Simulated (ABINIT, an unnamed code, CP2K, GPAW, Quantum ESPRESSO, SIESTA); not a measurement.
NbRu₃C (P1, 5 atoms in the cell) computed with different codes at matched settings

Self-consistent single point.

```
CELL_PARAMETERS angstrom
      4.06514     0.00000     0.00000
      0.00000     4.06514     0.00000
      0.00000     0.00000     4.06514
ATOMIC_POSITIONS crystal
  Nb 0.99642 0.01104 0.99408
  Ru 0.00612 0.49723 0.51371
  Ru 0.48925 0.00282 0.51143
  Ru 0.50973 0.49582 0.99222
  C  0.49847 0.49310 0.48855
```

All programs got the same cell, k-point mesh and kind of occupations (in the unnamed code's words: kpoints.mp_grid.grid = 4 4 4; scf.occupations.method = gaussian; scf.occupations.width = 0.05 eV); potentials, basis and cutoffs are each program's usual ones.

```csv
code,model,pressure (GPa),largest force (eV/Å),k-points,cutoff
GPAW,"PBEsol, GPAW PAW datasets PBEsol (made by gpaw-setup)",–,0.573,36,950 eV
CP2K,"PBEsol, GPW, DZVP-MOLOPT-PBE-GTH basis, GTH-PBE potentials (POTENTIAL_UZH)",-7.13,0.639,36,grid 500 Ry
ABINIT,"PBEsol, norm-conserving pseudopotentials (PseudoDojo nc-sr-04 PBEsol standard)",-10.63,0.588,36,42 Ha
Quantum ESPRESSO,"PBEsol, GBRV 1.5 ultrasoft (PBESOL) pseudopotentials",-11.49,0.576,36,40 Ry
unnamed code,"PBEsol, PAW files made with PBE",-11.27,0.575,36,420 eV
SIESTA,"GGA PBEsol, numerical atomic orbitals DZP, PseudoDojo PBEsol standard norm-conserving potentials (rewritten from UPF to PSML)",-11.05,0.699,44,grid 400 Ry
```

Size of the force on each atom (eV/Å): Sizes of forces hide their directions.

```json
[
 {"code": "GPAW", "Nb1": "0.179", "Ru2": "0.569", "Ru3": "0.495", "Ru4": "0.192", "C5": "0.573"},
 {"code": "CP2K", "Nb1": "0.225", "Ru2": "0.639", "Ru3": "0.565", "Ru4": "0.203", "C5": "0.637"},
 {"code": "ABINIT", "Nb1": "0.189", "Ru2": "0.585", "Ru3": "0.514", "Ru4": "0.194", "C5": "0.588"},
 {"code": "Quantum ESPRESSO", "Nb1": "0.185", "Ru2": "0.573", "Ru3": "0.498", "Ru4": "0.183", "C5": "0.576"},
 {"code": "unnamed code", "Nb1": "0.187", "Ru2": "0.574", "Ru3": "0.499", "Ru4": "0.187", "C5": "0.575"},
 {"code": "SIESTA", "Nb1": "0.263", "Ru2": "0.699", "Ru3": "0.640", "Ru4": "0.387", "C5": "0.611"}
]
```

A dash marks a value that a program does not give, or that is left out as unsure.

The spread over the programs that give each value: pressure within 4.36 GPa; largest force within 0.126 eV/Å.

The starting cell comes from a database of computed structures (which also holds hypothetical and non-ambient phases and stackings), without a prior relaxation at this level. Its atoms were displaced at random from the sites of space group no. 221. On the unnamed code's run: Spin polarisation is off. In the base run, with a pressure of about -11 GPa the cell is away from its equilibrium volume at this level. Without a gap this mesh is coarse (it stands for a supercell whose shortest vector is 16 Å).

Task: Why do the programs differ, and what cannot be compared?

Result: Differences of this kind can come from the potentials, where these differ, and from what each basis and cutoff leave unconverged. The zero of total energies and Fermi levels follows the potentials and each program's conventions, so they are not compared here. CP2K and SIESTA use small atom-centred bases, whose incompleteness enters pressures, forces and empty levels differently from a plane-wave cutoff. The unnamed code's pressure is given at a fixed set of plane waves, as the other plane-wave codes print theirs; with its correction for the finite basis it is -11.03 GPa (the shift of 0.24 GPa shows how far the cutoff is from converged). The pressure of GPAW is left out: its cutoff lies under the one at which its stress was checked. The programs reduce the same mesh by symmetry to different extents, which changes the work and not the result. In the pressure, CP2K (by 4.14) lies more than 1 GPa from the median of the plane-wave programs. In the force vectors, SIESTA (by 0.199) lies more than 0.08 eV/Å from the median of the plane-wave programs.

The shared mesh is coarse (it stands for a supercell whose shortest vector is 16 Å), so the values are not converged in it.

Left out of this page: Elk and FLEUR (stopped by limits of time or memory).

The unnamed code is a program for electronic structure.

Keys are those of the unnamed code.
